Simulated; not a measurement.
# Pb2C (model cell, started as cuprite): from the cell to its phonons, part 2 of 2

Wanted: phonon frequencies of Pb2C (model cell, started as cuprite) and what follows from them.

DFT PBEsol, scalar-relativistic, plane waves, PAW.

So far. Step 4 (Tight relaxation): The forces vanish by symmetry and the pressure is -0.001 GPa, within the tolerances set. The cell now holds 24.98 Å³/atom. The relaxed cell has a = 5.312 Å (conventional setting).

The structure was built from a prototype and need not be the compound's stable phase.

## Step 5: The dispersion

Stability and thermal properties need the whole zone. Linear response on a 2×2×2 q mesh gives force constants as far as a supercell of that size would.

The input, input.yaml:

```yaml
crystal:
  lattice:
    - [5.3121165119, 0.0, 0.0]
    - [0.0, 5.3121165119, 0.0]
    - [0.0, 0.0, 5.3121165119]
  atoms:
    - { symbol: C, position: [0.0, 0.0, 0.0] }
    - { symbol: C, position: [0.5, 0.5, 0.5] }
    - { symbol: Pb, position: [0.25, 0.25, 0.25] }
    - { symbol: Pb, position: [0.75, 0.75, 0.25] }
    - { symbol: Pb, position: [0.75, 0.25, 0.75] }
    - { symbol: Pb, position: [0.25, 0.75, 0.75] }
kpoints:
  mp_grid: { grid: [6, 6, 6] }
hamiltonian:
  xc: pbesol
scf:
  occupations: { method: methfessel_paxton, width: 0.15 }
output:
  eigenvalues: true
phonons:
  method: dfpt
  qmesh: [2, 2, 2]
  temperatures: { t_max: 1000, t_step: 50 }
  qpath:
    path:
      - [[0.0, 0.0, 0.0], [0.0, 0.5, 0.0], [0.5, 0.5, 0.0], [0.0, 0.0, 0.0], [0.5, 0.5, 0.5], [0.0, 0.5, 0.0]]
      - [[0.5, 0.5, 0.5], [0.5, 0.5, 0.0]]
    npoints: 10
```

Started as:

```bash
$ dft run input.yaml --threads 8 --pin off --max-ram 14336MiB --backend cpu --events-out ev --progress --plain --runs-dir out
```

Numbers of over 12 decimals in the logs are rounded to 6 here.

Output:

```text
Warning: phonons: the dynamical matrix that this run interpolates holds no multipole term above the dipole-dipole one, and a site of this crystal is no centre of inversion, so its interpolated transverse optical and acoustic branches and sound speeds can stay off near Gamma, and the density of states and the thermodynamics with them. What a run solves at a wave vector of phonons.qpoints, Gamma apart, where the deck admits one, is free of this, and under fd what a larger phonons.supercell samples
[...]
Crystal: 6 atoms, lattice volume = 149.900 Å³
Basis set: ecut = 420 eV, 2945 PW (Γ), exchange–correlation on 72×72×72 points (8 copies of the dense FFT grid, shifted against one another)
Bands: 39, of which v1, the nominal top of the filled ones, is band 32 counted from 1 (31 counted from 0)
Symmetry: 48 space group operations
k-points: 20 of 216
[...]
SCF iter   1: F=—  HF=-47504.247954 eV  |F-HF|=—  |Δ(HF+E_count)|=         —  Δρ=1.11e-2  dr2=3.35e-1  ethr=1.77e-3  ⟨swp⟩=9.7  Hψ=3668  notcnv=0
[...]
SCF iter  10: F=-47504.182598 eV  HF=-47504.182598 eV  |F-HF|=0.00e0  |Δ(HF+E_count)|=  7.28e-12  S|Δr|=    0.00e0  Δρ=3.84e-8  dr2=2.29e-12  ethr=1.00e-12  ⟨swp⟩=12.8  Hψ=4506  notcnv=0
SCF 1 converged in 10 iterations: F = -47504.182598 eV  dr2 = 2.29e-12
[...]
SCF iter   4: F=-47504.182598 eV  HF=-47504.182598 eV  |F-HF|=1.46e-11  |Δ(HF+E_count)|=  7.28e-12  S|Δr|=    0.00e0  Δρ=2.63e-8  dr2=1.09e-12  ethr=1.00e-12  ⟨swp⟩=2.5  Hψ=1519  notcnv=0
SCF 2 converged in 4 iterations: F = -47504.182598 eV  dr2 = 1.09e-12
phonons: the bands overlap, so this run is a metal and interpolates without the dipole-dipole term. If the crystal is really an insulator or semiconductor, its LO-TO splitting is missing
NSCF: frozen V_eff on 20 k-points
[...]
DFPT response loops at q = (0, 0, 0) (fractional): preconditioner auto → Kerker (q_TF=auto, 2.367 Å⁻¹) (partly filled bands, converged f_vac=0.000); β = 1.00, the filter's whole step (`scf.mixing.beta` (0.50) is not read by the response loops under this deck's `scf.mixing.preconditioner`; to damp them name `kerker` or `kerker_dos`, under which they read `scf.mixing.beta`, and type it under 1.00, their step now; both keys bind the ground state too); Broyden in place of MSR1
[...]
SCF converged after 10 iterations
[...]
Free energy (F): -47504.182598 eV
[...]
Internal energy: -47504.173435 eV  (E = F + TS)
E sigma→0 (E₀):  -47504.180308 eV
Entropy (-TS):   -0.009163 eV (-1.527 meV/atom)
Fermi energy:    9.055357 eV
[...]
--- Band table (eV; the first three rows and the last of 20) ---
  k-point 0: bands = [... 28 lower, 5.6044, 6.4786, 6.4786, 10.4548, 10.4548, 10.4548, 10.8743, 10.8743, ... 3 higher]
  k-point 1: bands = [... 28 lower, 6.4486, 6.6575, 6.9642, 9.8998, 9.8998, 10.2469, 10.2534, 11.2753, ... 3 higher]
  k-point 2: bands = [... 28 lower, 7.1825, 7.6105, 8.2036, 9.0980, 9.5106, 9.5106, 9.6376, 11.0742, ... 3 higher]
  k-point 19: bands = [... 28 lower, 6.7560, 8.7619, 8.7619, 8.7619, 10.2924, 10.2924, 10.2924, 12.5108, ... 3 higher]
--- Phonons (Γ-DFPT): 2 representative perturbations + reference (Σ response iterations 7) ---
  ASR residual: 3.105e-5 → 0.000e0 eV/Å²; symmetrization residual: 1.555e-6 eV/Å²
  ASR residual per site (eV/Å²): 2.45e-5 2.45e-5 3.10e-5 3.10e-5 3.10e-5 3.10e-5
  Γ frequencies (cm⁻¹): -101.02 -101.02 -101.02 -76.38 -76.38 -76.38 -44.56 -44.56 -44.56 -41.34 -41.34 0.00 0.00 0.00 137.79 353.23 353.23 353.23
--- Phonons (arbitrary-q DFPT): 4 irreducible q on the 2×2×2 mesh ---
  q = [0.0000, 0.0000, 0.0000] (star 1, of the zone-centre solve; hermiticity 6.70e-7, symmetrization 8.71e-13): -101.02 -101.02 -101.02 -76.38 -76.38 -76.38 -44.56 -44.56 -44.56 -41.34 -41.34 0.00 0.00 0.00 137.79 353.23 353.23 353.23
  q = [0.0000, 0.0000, -0.5000] (star 3, 4 solved perturbations in 284 linear systems a pass and spin channel, the states on 112 of 216 k-point pairs; hermiticity 7.82e-7, symmetrization 9.69e-9): -84.21 -84.21 -52.34 -52.34 -50.85 -50.85 -49.27 -49.27 29.50 29.50 61.73 61.73 95.02 95.02 308.64 308.64 407.80 407.80
[...]
sum rule: each row above includes the acoustic sum rule's correction from the zone centre's row sums; it moved no ω² by more than (0.74 cm⁻¹)²
  mesh force constants: q→R imaginary residual 3.41e-17; ASR residual 3.105e-5 → 0.000e0 eV/Å²; symmetrization residual 6.217e-15 eV/Å²
  interpolated dispersion: 62 rows × 18 modes
  density of states and harmonic sums: on the 12×12×12 q-mesh, interpolated from the force constants of a 2×2×2 supercell (no non-analytic term)
  largest difference from the sums on the solved wave vectors: F 1.77e-1 eV, S 2.32e-4 and C_V 6.76e-5 eV/K
  zero-point energy: 0.104013 eV/cell   skipped modes (ω ≤ 0): 693, of them read as no rigid motion or as one in doubt: 690 (8.098e0 modes/cell left out, lowest -278.53 cm⁻¹)   left out of the sums: 4.50e-1 of the cell's modes: C_V's classical limit lies that fraction below 3 k_B per atom; for a crystal, a wire or a layer, F and S can be off by more, and a phonons.interpolated_qmesh denser along its periods is the remedy for the sampling
```

The job ended after 89 s (8 threads of Arm Neoverse V2, shared host; peak memory 2 GiB).

This step gave:

- sum-rule residual before enforcement: 3.10e-5 eV/Å²
- lowest frequency on the path: -278.5 cm⁻¹
- point group: m-3m
- highest frequency on the path or at a solved wavevector: 418.3 cm⁻¹
- highest optical mode at the zone centre (no LO-TO term): 353.2 cm⁻¹
- lowest optical zone-centre mode: -101.0 cm⁻¹
- lowest mode on the q mesh (acoustic modes at Γ apart): -278.5 cm⁻¹

Frequencies (cm⁻¹) solved at each irreducible wavevector; negative means imaginary. Frequencies by wavevector, by row:

```
q in reciprocal lattice units  star  mode 1  mode 2  mode 3  mode 4  mode 16  mode 17  mode 18
                        0 0 0     1    -101    -101    -101   -76.4    353.2    353.2    353.2
                     0 0 -0.5     3   -84.2   -84.2   -52.3   -52.3    308.6    407.8    407.8
                  0 -0.5 -0.5     3  -278.5  -278.5     -59     -59    275.9    383.6    383.6
               -0.5 -0.5 -0.5     1     -93     -93     -93   -40.7      342      342      342
```

Interpolated from a 2×2×2 q mesh. Phonon branches along the path, in cm⁻¹:

```
    point  branch 1  branch 2  branch 3  branch 4  branch 15  branch 16  branch 17  branch 18
        Γ      -101      -101      -101       -76        138        353        353        353
  halfway      -101      -101       -58       -54        186        350        382        382
        X       -84       -84       -52       -52        309        309        408        408
  halfway      -197      -197       -56       -56        276        276        403        403
        M      -278      -278       -59       -59        276        276        384        384
  halfway      -157      -153       -58       -54        206        326        393        398
        Γ      -101      -101      -101       -76        138        353        353        353
  halfway      -153      -119      -119       -51        158        377        378        378
        R       -93       -93       -93       -41        253        342        342        342
  halfway      -197      -136       -84       -59        177        351        358        407
        X       -84       -84       -52       -52        309        309        408        408
jump to R       -93       -93       -93       -41        253        342        342        342
  halfway      -178      -178       -79       -50        253        320        378        378
        M      -278      -278       -59       -59        276        276        384        384
```

Tetrahedra on a 12×12×12 mesh, mean over bins of 10 cm-1. Interpolated from a 2×2×2 q mesh. The phonon density of states by wavenumber; read off at these points:

wavenumber (cm⁻¹), phonon density of states (1/cm⁻¹/cell) and a bar:
```
     -275      0.000 
     -245      0.004 
     -205      0.010 #
     -175      0.015 ##
     -145      0.017 ##
     -115      0.017 ##
      -75      0.021 ###
      -45      0.250 ##############################
      -15      0.002 
       25      0.106 #############
       55      0.088 ###########
       85      0.040 #####
       95      0.053 ######
      115      0.011 #
      155      0.005 #
      185      0.010 #
      215      0.010 #
      255      0.007 #
      285      0.004 
      315      0.012 #
      345      0.023 ###
      385      0.054 #######
      395      0.055 #######
      415      0.009 #
```

The partial phonon density of states has structure finer than the step of the table below, so its rows give means over 25 cm⁻¹, whole bins alone (the curve runs from -283 to 438 cm⁻¹). Peaks (cm⁻¹: height): C -151.6: 0.0142, -106.3: 0.0131, 52.4: 0.0117, 238.4: 0.0121, 392.6: 0.0496; Pb -42.8: 0.219, 29.8: 0.0984.

Phonopy on the run's constants, 11x11x11 mesh, Gaussian sigma 5.2 cm-1. Interpolated from a 2×2×2 q mesh. Table of partial phonon density of states by wavenumber; means over each step; values in 1/cm⁻¹/cell:

```
wavenumber (cm⁻¹)        C       Pb
             -250  0.00395   2.4e-4
             -225  0.00620   6.0e-4
             -200   0.0102  0.00132
             -175   0.0104  0.00217
             -150   0.0114  0.00419
             -125  0.00931  0.00535
             -100  0.00954  0.00970
              -75  0.00446   0.0279
              -50  0.00332    0.168
              -25   5.1e-4   0.0329
                0   3.6e-4  0.00335
               25  0.00447   0.0653
               50  0.00916   0.0655
               75  0.00697   0.0300
              100  0.00820   0.0284
              125  0.00260  0.00677
              150  0.00247  0.00402
              175  0.00430  0.00400
              200  0.00725  0.00316
              225  0.00714  0.00184
              250  0.00730  0.00128
              275  0.00401   7.1e-4
              300  0.00635  0.00106
              325   0.0130  0.00196
              350   0.0163  0.00245
              375   0.0283  0.00354
              400   0.0376  0.00400
              425  0.00384   3.6e-4
```

Symmetry leaves 4 wavevectors to solve. The lowest mode among them, the acoustic zeros apart, lies at q = (0, -0.5, -0.5) and is imaginary, 278.5i cm⁻¹, so the energy falls along it.

## Step 6: Outcome

```yaml
space_group_after_relaxation_within_0p01_a: Pn-3m
volume_per_atom: 25.0 Å³
electronic_character: no gap on this mesh
highest_optical_mode_at_the_zone_centre_no_lo_to_term: 353 cm⁻¹
lowest_optical_zone_centre_mode: -101 cm⁻¹
lowest_mode_on_the_q_mesh_acoustic_modes_at_gamma_apart: -279 cm⁻¹
highest_frequency_on_the_path_or_at_a_solved_wavevector: 418 cm⁻¹
imaginary_modes_on_the_2x2x2_q_mesh: yes
```

What this shows: Modes are clearly imaginary (beyond 10i cm⁻¹) at 4 of the 4 irreducible wavevectors, most at q = (0, -0.5, -0.5) (278.5i cm⁻¹), so this structure is not a minimum of the energy. The optical modes at Γ span -101 to 353 cm⁻¹ (negative means imaginary). With no gap, or one that is small against the smearing, the frequencies hang on the k mesh and the smearing, most of all near Kohn anomalies. Spin-orbit coupling is left out, which can matter for the heavy elements here. The starting cell was built on a prototype and not taken from a measurement, so the phase need not exist. These are harmonic frequencies at zero temperature: anharmonic shifts, linewidths and thermal expansion are left out.

[Logs are printed without paths, hosts, clocks, repeated set-up lines and the standing remarks that a program may print on its own settings, such as how far it seeks lower states.]

[Hosts, paths, dates, database ids (printed as entryN), source tags and the programs' standing remarks are cut or masked in the printed files.]
